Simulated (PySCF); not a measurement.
Zero-point energy (kcal/mol) of eight silicon and germanium compounds: PBE-D3(BJ) beside B3LYP-D3(BJ), computed with PySCF for isolated molecules in the bases named; differences from unrounded values. The eight are the first of their class met in an unordered collection, after screening for sound electronic states; none was chosen by its value. Each level has its own optimised geometry.

```tsv
molecule	basis	B3LYP-D3(BJ)	PBE-D3(BJ)	difference
C3H4ClFSi, SMILES ClC(=C=CF)[SiH3]	def2-SVP	34.71	33.57	-1.14
C3H6O2Si, SMILES C[C@H]1O[SiH2]C1=O	def2-SVP	53.27	51.57	-1.70
Si(F)2(OH)(SeH) (F2H2OSeSi), SMILES O[Si](F)([SeH])F	def2-SVP	18.13	17.66	-0.48
C3H6ClFSi, SMILES C/C(Cl)=C/[SiH2]F	def2-SVP	50.93	49.44	-1.48
Ge(H)(Br)2(Me) (CH4Br2Ge), SMILES [CH3][GeH]([Br])[Br]	def2-SVP	29.07	28.32	-0.75
C3H7NOSi, SMILES C[C@@H](C#N)[SiH2]O	def2-SVP	60.02	58.33	-1.69
C3H9ClOSi, SMILES CC[Si@](O)(Cl)C	def2-SVP	74.19	72.35	-1.84
C2H9ClOSi2, SMILES [SiH2]([SiH2]Cl)OCC	def2-SVP	66.88	64.91	-1.97
```

PBE-D3(BJ) lies below B3LYP-D3(BJ) in 8 and above it in 0 of the eight; the mean signed difference is -1.38 and the largest -1.97 kcal/mol.
